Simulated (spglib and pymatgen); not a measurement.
Simulated powder pattern, Cu Kα1, λ = 1.54056 Å (kinematic, ideal powder, no thermal factors, no anomalous dispersion; the 14 strongest lines at most, above 1 %, up to 2θ = 90°):

```tsv
2θ (°)	I/Imax (%)
30.10	31
32.58	84
34.39	100
43.09	60
45.15	9.7
46.95	42
55.05	37
59.65	11
62.57	19
65.61	30
73.39	20
81.76	8.2
84.81	15
88.08	10
```

Task: Which structure gives this pattern?
A. Lu(MnGe)2, I4/mmm (No. 139), a = b = 4.0160 Å, c = 10.8509 Å, α = β = γ = 90.00°
B. Ce(MnGe)2, I4/mmm (No. 139), a = b = 4.1953 Å, c = 10.8951 Å, α = β = γ = 90.00°
C. Dy(MnGe)2, I4/mmm (No. 139), a = b = 4.0704 Å, c = 10.9661 Å, α = β = γ = 90.00°
D. Ce(MnSi)2, I4/mmm (No. 139), a = b = 4.1123 Å, c = 10.5247 Å, α = β = γ = 90.00°

Result: B, Ce(MnGe)2, I4/mmm (No. 139), a = b = 4.1953 Å, c = 10.8951 Å, α = β = γ = 90.00°

Other candidates: Dy(MnGe)2, DFT-relaxed, Materials Project mp-21000; Lu(MnGe)2, DFT-relaxed, Materials Project mp-13405; Ce(MnSi)2, DFT-relaxed, Materials Project mp-2965.

Structure: Materials Project mp-21089, relaxed with DFT. Analysis: spglib and pymatgen, 0.01 Å.
